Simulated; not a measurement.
Potential energy curve for HBr, singlet.

Computed with: CASSCF(8,5)/def2-SVP; RCCSD = CCSD on RHF/def2-SVP, cores with 3d frozen.

The active space was taken from AVAS on the full valence shells. The lowest solution found at each distance is kept, so the active orbitals can change their character along the curve. Natural occupation numbers of the active orbitals and the T1 diagnostic of RCCSD:

```tsv
R / Å	occupations	T1
1.15	2.00 2.00 2.00 1.99 0.02	0.005
1.23	2.00 2.00 2.00 1.98 0.02	0.005
1.28	2.00 2.00 2.00 1.98 0.02	0.005
1.35	2.00 2.00 2.00 1.98 0.02	0.005
1.40	2.00 2.00 2.00 1.97 0.03	0.005
1.42	2.00 2.00 2.00 1.97 0.03	0.005
1.44	2.00 2.00 2.00 1.97 0.03	0.005
1.48	2.00 2.00 2.00 1.97 0.03	0.006
1.57	2.00 2.00 2.00 1.96 0.04	0.006
1.67	2.00 2.00 2.00 1.94 0.06	0.007
1.75	2.00 2.00 2.00 1.93 0.07	0.008
1.90	2.00 2.00 2.00 1.89 0.11	0.010
2.12	2.00 2.00 2.00 1.82 0.18	0.014
2.37	2.00 2.00 2.00 1.69 0.31	—
2.56	2.00 2.00 2.00 1.59 0.42	—
2.84	2.00 2.00 2.00 1.43 0.57	—
3.16	2.00 2.00 2.00 1.28 0.72	—
3.48	2.00 2.00 2.00 1.17 0.83	—
3.84	2.00 2.00 2.00 1.10 0.90	—
4.30	2.00 2.00 2.00 1.05 0.95	—
4.98	2.00 2.00 2.00 1.01 0.99	—
5.68	2.00 2.00 2.00 1.00 1.00	—
```

Dashes: no converged value, or the column stops at the first point that the program doubted or that broke a chosen test of continuity, which isn't proof of a fault.

The T1 diagnostic of CCSD on the restricted reference of RCCSD exceeds 0.045 at 3.48 to 5.68 Å.
